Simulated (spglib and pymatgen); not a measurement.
The cell below is in an arbitrary setting: basis, origin, orientation and order of atoms are not standard.

```cif
data_Ba10P18
_chemical_formula_sum 'Ba10 P18'
_space_group_name_H-M_alt 'P 1'
_space_group_IT_number 1
_cell_length_a 10.90515
_cell_length_b 9.44714
_cell_length_c 12.41967
_cell_angle_alpha 57.936
_cell_angle_beta 47.235
_cell_angle_gamma 74.829
loop_
_space_group_symop_operation_xyz
  'x, y, z'
loop_
_atom_site_label
_atom_site_type_symbol
_atom_site_fract_x
_atom_site_fract_y
_atom_site_fract_z
_atom_site_occupancy
Ba1 Ba 0.68887 0.62109 0.39487 1
Ba2 Ba 0.30407 0.50589 0.01007 1
Ba3 Ba 0.90287 0.44269 0.04607 1
Ba4 Ba 0.96607 0.84389 0.61767 1
Ba5 Ba 0.65287 0.19269 0.79607 1
Ba6 Ba 0.44627 0.17249 0.28427 1
Ba7 Ba 0.08127 0.22869 0.73287 1
Ba8 Ba 0.16427 0.95449 0.06627 1
Ba9 Ba 0.63267 0.98609 0.53467 1
Ba10 Ba 0.41467 0.70409 0.25267 1
P1 P 0.03787 0.57769 0.41107 1
P2 P 0.28787 0.82769 0.66107 1
P3 P 0.54707 0.81649 0.88227 1
P4 P 0.78397 0.60559 0.60917 1
P5 P 0.27667 0.08689 0.19187 1
P6 P 0.42267 0.24149 0.67127 1
P7 P 0.87137 0.86039 0.93077 1
P8 P 0.50707 0.35649 0.42227 1
P9 P 0.02767 0.13649 0.27627 1
P10 P 0.70167 0.96249 0.10227 1
P11 P 0.25997 0.62959 0.63317 1
P12 P 0.32057 0.41119 0.77517 1
P13 P 0.76817 0.46359 0.82757 1
P14 P 0.06577 0.32379 0.43897 1
P15 P 0.59667 0.56749 0.99727 1
P16 P 0.08977 0.79979 0.91497 1
P17 P 0.92377 0.30799 0.37837 1
P18 P 0.81667 0.04689 0.15187 1
```

**Question.** Find the space group, the conventional cell and the occupied Wyckoff positions.

**Answer.** Orthorhombic, point group mm2, Pearson symbol oF112; the primitive cell holds 28 atoms. Sites, in one of the equivalent choices of origin:

Space group Fdd2 (No. 43); a = 15.784 Å, b = 19.179 Å, c = 10.385 Å, α = β = γ = 90.00°

```tsv
atom	site	symmetry	x	y	z
Ba	16b	1	0.0136	0.1826	0.1796
Ba	8a	..2	0.0000	0.0000	0.4118
Ba	16b	1	0.2660	0.1408	0.0252
P	16b	1	0.0380	0.3225	0.0025
P	16b	1	0.1130	0.0279	0.1398
P	16b	1	0.3550	0.0098	0.1528
P	8a	..2	0.0000	0.0000	0.0268
P	16b	1	0.0988	0.1766	0.4687
```

Structure: Materials Project mp-567378, relaxed with DFT. (spglib and pymatgen; tolerance 0.01 Å.)
